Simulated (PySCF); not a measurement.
Gas-phase reaction: 4 CH₂CF₂ + 4 CH₄ ⇌ 4 CH₃CHF₂ + C₄H₈ (cyclic)

Computed with PySCF and rigid-rotor harmonic-oscillator thermochemistry at 1 bar. † marks an energy on the PBE0/def2-TZVP geometry and frequencies. All species are closed-shell singlets. B3LYP is the form with VWN-RPA correlation.

M06-2X/def2-TZVP† gives ΔH°(298 K) = -288 kJ.

Q: What do ωB97M-V/def2-TZVP†, r2SCAN/def2-TZVP†, B3LYP/def2-TZVP† give?

A: ωB97M-V/def2-TZVP†: -287 kJ; r2SCAN/def2-TZVP†: -264 kJ; B3LYP/def2-TZVP†: -210 kJ. For scale, ΔH°(298 K) is -288 kJ at this level, -287 kJ at ωB97M-V/def2-TZVP†, and runs from -365 to -146 kJ over the 19 levels computed.
